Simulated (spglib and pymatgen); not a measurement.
Simulated powder pattern, Cu Kα1, λ = 1.54056 Å (kinematic, ideal powder, no thermal factors, no anomalous dispersion; the 14 strongest lines at most, above 1 %, up to 2θ = 90°):

```
2θ (°)  I/Imax (%)
------  ----------
21.91           14
24.26           43
25.22           65
27.55           34
33.13           30
33.65          100
35.97           75
43.86           19
49.70           34
51.78           24
62.86           16
63.06           16
63.18           28
85.88           14
```

Task: Which structure gives this pattern?
A. Rb2TcCl6, Fm-3m (No. 225), a = b = c = 10.0136 Å, α = β = γ = 90.00°
B. Rb2PtCl6, Fm-3m (No. 225), a = b = c = 9.9746 Å, α = β = γ = 90.00°
C. Rb2MgCl4, I4/mmm (No. 139), a = b = 4.9898 Å, c = 16.2104 Å, α = β = γ = 90.00°
D. Rb2TiCl6, Fm-3m (No. 225), a = b = c = 9.9929 Å, α = β = γ = 90.00°

Result: C, Rb2MgCl4, I4/mmm (No. 139), a = b = 4.9898 Å, c = 16.2104 Å, α = β = γ = 90.00°

Other candidates: Rb2TiCl6, DFT-relaxed, Materials Project mp-27827; Rb2TcCl6, DFT-relaxed, Materials Project mp-1209302; Rb2PtCl6, DFT-relaxed, Materials Project mp-23350.

The structure is the DFT-relaxed one (GGA, GGA+U or r2SCAN) of Materials Project entry mp-1025227. By spglib and pymatgen, symprec 0.01 Å.
